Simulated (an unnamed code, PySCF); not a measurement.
Gas-phase reaction (SMILES): C[O][Ge]([Cl])([Cl])[O]C [dichloro(dimethoxy)germane] + Cl (HCl) -> C[O][Ge]([Cl])([Cl])[Cl] [trichloro(methoxy)germane] + CO (CH4O); hydrogen chloride cleaves one Ge-O bond, a model of a ligand-exchange step.

Each molecule is optimised on its own at B3LYP-D3(BJ)/def2-TZVP (unnamed code), one conformer each, not searched for the lowest. Correlated levels leave the core frozen unless marked. Spin-orbit coupling is left out. Frozen are the shells of the preceding noble gas and the d and f shells that filled before the atom's block. Non-relativistic. Basis-set limits of correlation are two-point, X^-3; Hartree-Fock from the larger set. Thermal terms are rigid-rotor harmonic-oscillator values from B3LYP-D3(BJ) frequencies (unnamed code or PySCF) at 298.15 K and 1 atm. 1 Eh = 627.5095 kcal/mol.

```csv
species,"E, CCSD(T)/CBS(def2-TZVPP,def2-QZVPP) (unnamed code) (Eh)","E, wB97M-V/def2-TZVPD (unnamed code) (Eh)",H - E (Eh)
C[O][Ge]([Cl])([Cl])[O]C,-3225.25308,-3227.67704,0.09872
Cl (HCl),-460.37962,-460.79070,0.01000
C[O][Ge]([Cl])([Cl])[Cl],-3570.03153,-3572.76189,0.05628
CO (CH4O),-115.61116,-115.71687,0.05533
```

Q: Work out ΔE and ΔH at 298.15 K at the first level, then ΔH at the second.

A: 
1. ΔE = [(-3570.03153) + (-115.61116)] - [(-3225.25308) + (-460.37962)] = -0.00999 Eh = -6.3 kcal/mol at CCSD(T)/CBS(def2-TZVPP,def2-QZVPP).
2. The terms H - E add up to 0.00289 Eh, so ΔH = (-0.00999 + (0.00289))×627.5095 = -4.5 kcal/mol.
3. At wB97M-V/def2-TZVPD the same steps give ΔE = -6.9 and ΔH = -5.1 kcal/mol, a shift of -0.6 from the first level.
4. These values are not checked against measurement here, since the tables used lack a sound gas-phase enthalpy of formation for at least one species.
